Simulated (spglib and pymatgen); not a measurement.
**Er$_{6}$MnSb$_{2}$ structure problem**

An unreduced description of a crystal follows.

```yaml
crystal:
  lattice:
    - [8.03593, 0.00000, 4.32214]
    - [-4.01797, 6.95932, 0.00000]
    - [-4.01797, -6.95932, 0.00000]
  atoms:
    - { symbol: Er, position: [0.06514, 0.73799, 0.48510] }
    - { symbol: Er, position: [0.56514, 0.63909, 0.14759] }
    - { symbol: Er, position: [0.06514, 0.97660, 0.24649] }
    - { symbol: Er, position: [0.56514, 0.23799, 0.34539] }
    - { symbol: Er, position: [0.06514, 0.49938, 0.00788] }
    - { symbol: Er, position: [0.56514, 0.83689, 0.74649] }
    - { symbol: Mn, position: [0.56514, 0.23799, 0.74649] }
    - { symbol: Sb, position: [0.06514, 0.40465, 0.57982] }
    - { symbol: Sb, position: [0.06514, 0.07132, 0.91316] }
```

### Question
What is the symmetry of this crystal? Give space group, standard cell and sites.

### Answer
Hexagonal, point group -6m2, Pearson symbol hP9; the primitive cell holds 9 atoms. Sites, in one of the equivalent choices of origin:

Space group P-62m (No. 189); a = b = 8.0359 Å, c = 4.3221 Å, α = β = 90.00°, γ = 120.00°

```json
[
 {"atom": "Er", "site": "3g", "symmetry": "m2m", "x": "0.7614", "y": "0.7614", "z": "0.5000"},
 {"atom": "Er", "site": "3f", "symmetry": "m2m", "x": "0.0000", "y": "0.5989", "z": "0.0000"},
 {"atom": "Mn", "site": "1a", "symmetry": "-62m", "x": "0.0000", "y": "0.0000", "z": "0.0000"},
 {"atom": "Sb", "site": "2d", "symmetry": "-6..", "x": "0.3333", "y": "0.6667", "z": "0.5000"}
]
```

Structure: Materials Project mp-1205843, relaxed with DFT. (spglib and pymatgen; tolerance 0.01 Å.)
